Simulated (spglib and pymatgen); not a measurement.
**DyH2: a form to analyse**

An unreduced description of a crystal follows.

```cif
data_H2Dy
_chemical_formula_sum 'Dy1 H2'
_space_group_name_H-M_alt 'P 1'
_space_group_IT_number 1
_cell_length_a 8.97050
_cell_length_b 6.34310
_cell_length_c 3.66220
_cell_angle_alpha 30.000
_cell_angle_beta 35.264
_cell_angle_gamma 19.471
loop_
_space_group_symop_operation_xyz
  'x, y, z'
loop_
_atom_site_label
_atom_site_type_symbol
_atom_site_fract_x
_atom_site_fract_y
_atom_site_fract_z
_atom_site_occupancy
Dy1 Dy 0.61736 0.54980 0.47148 1
H1 H 0.86736 0.54980 0.47148 1
H2 H 0.36736 0.54980 0.47148 1
```

What is the symmetry of this crystal? Give space group, standard cell and sites.

Cubic, point group m-3m, Pearson symbol cF12, fluorite structure; the primitive cell holds 3 atoms. Sites, in one of the equivalent choices of origin:

Space group Fm-3m (No. 225); a = 5.1791 Å, b = 5.1791 Å, c = 5.1791 Å, α = 90.00°, β = 90.00°, γ = 90.00°

| atom | site | symmetry | x | y | z |
|---|---|---|---|---|---|
| Dy | 4a | m-3m | 0.0000 | 0.0000 | 0.0000 |
| H | 8c | -43m | 0.2500 | 0.2500 | 0.2500 |

The structure is the DFT-relaxed one (GGA, GGA+U or r2SCAN) of Materials Project entry mp-24151. By spglib and pymatgen, symprec 0.01 Å.
